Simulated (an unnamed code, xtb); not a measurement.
Bond stretch in B₂, triplet.

- GFN1-xTB (xtb)
- CASSCF(6,8)/cc-pVTZ (unnamed code)
- FCI = full CI/cc-pVTZ, frozen core (unnamed code)

Energies relative to the lowest point of each curve near equilibrium, in eV:

| R / Å | GFN1-xTB | CASSCF(6,8) |
|---|---|---|
| 1.21 | 1.827 | 3.592 |
| 1.31 | 0.453 | 1.692 |
| 1.38 | 0.075 | 0.886 |
| 1.44 | 0.000 | 0.443 |
| 1.52 | 0.138 | 0.115 |
| 1.58 | 0.359 | 0.014 |
| 1.61 | 0.494 | 0.000 |
| 1.64 | 0.642 | 0.005 |
| 1.70 | 0.964 | 0.063 |
| 1.77 | 1.364 | 0.191 |

### Question
Predict the corresponding FCI column.

### Answer
1.21: 3.433; 1.31: 1.582; 1.38: 0.807; 1.44: 0.388; 1.52: 0.089; 1.58: 0.006; 1.61: 0.000; 1.64: 0.013; 1.70: 0.084; 1.77: 0.224 (eV).

The scan ran from 1.21 to 6.53 Å; beyond the distances shown full CI changes its symmetry label. Also computed but left out beside FCI, since their determinant holds another spin at the minimum (<S²> over 0.7 above the pure value): UHF, UMP2, UCCSD, UCCSD(T), UHF/STO-3G.
